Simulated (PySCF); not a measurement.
Gas-phase reaction: 4 BrF + O2 → 2 Br2 + 2 F2O

Method: PySCF energies plus ideal-gas RRHO corrections (1 bar). † marks an energy on the PBE0/def2-TZVP geometry and frequencies; other levels use their own. MP2 and CCSD(T) freeze the core. 6-31G* has spherical d functions here. Open shells (unrestricted): O2 (multiplicity 3); the rest are closed-shell singlets. B3LYP is the form with VWN-RPA correlation. Br: all electrons, no relativistic terms. MP2 isn't extrapolated to the basis-set limit. CCSD(T) isn't extrapolated to the basis-set limit.

```csv
level,"ΔH°(298 K), kJ"
B3LYP/6-31G*,(withheld)
BLYP/def2-TZVP†,332
CCSD(T)/def2-SVP†,(withheld)
CCSD(T)/def2-TZVPP†,(withheld)
HF/6-31G*,461
MP2/def2-SVP†,(withheld)
MP2/def2-TZVPP†,373
PBE/def2-TZVP†,298
PBE0/def2-TZVP,334
r2SCAN/def2-TZVP†,319
```

Task: Fill in the missing entries.

Result: 
- B3LYP/6-31G*, ΔH°(298 K), kJ: 288
- CCSD(T)/def2-SVP†, ΔH°(298 K), kJ: 333
- CCSD(T)/def2-TZVPP†, ΔH°(298 K), kJ: 345
- MP2/def2-SVP†, ΔH°(298 K), kJ: 364
